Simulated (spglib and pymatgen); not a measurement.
Total pair distribution g(r) of the ideal crystal, all pairs weighted alike, broadened by a Gaussian of σ = 0.08 Å:

(r (Å), g(r)): (2.3, 0.00); (2.4, 0.03); (2.5, 0.48); (2.6, 1.52); (2.7, 1.06); (2.8, 0.80); (2.9, 2.54); (3.0, 4.28); (3.1, 3.42); (3.2, 1.02); (3.3, 0.14); (3.4, 0.54); (3.5, 2.06); (3.6, 3.19); (3.7, 1.80); (3.8, 0.61); (3.9, 0.17); (4.0, 0.01); (4.1, 0.00); (4.2, 0.01); (4.3, 0.17); (4.4, 0.55); (4.5, 0.55); (4.6, 0.56); (4.7, 0.33); (4.8, 0.44); (4.9, 0.94); (5.0, 1.21); (5.1, 1.25); (5.2, 0.68); (5.3, 0.75); (5.4, 2.03); (5.5, 2.26); (5.6, 2.27); (5.7, 2.36); (5.8, 1.76); (5.9, 0.87); (6.0, 0.60)

Question: Which structure gives this pair distribution?
A) Zr5NiSb3, P6₃/mcm (No. 193), a = b = 8.6084 Å, c = 5.7951 Å, α = β = 90.00°, γ = 120.00°
B) Zr5Sb3C, P6₃/mcm (No. 193), a = b = 8.4012 Å, c = 5.8771 Å, α = β = 90.00°, γ = 120.00°
C) Zr5NiSb9, P4/n, origin choice 1 (No. 85), a = b = 8.8946 Å, c = 8.8538 Å, α = β = γ = 90.00°

Answer: A, Zr5NiSb3, P6₃/mcm (No. 193), a = b = 8.6084 Å, c = 5.7951 Å, α = β = 90.00°, γ = 120.00°

Other candidates: Zr5NiSb9, DFT-relaxed, Materials Project mp-1192450; Zr5Sb3C, DFT-relaxed, Materials Project mp-1105738.

Coordinates from mp-1106076 of the Materials Project (computed, not measured). Analysis: spglib and pymatgen, 0.01 Å.
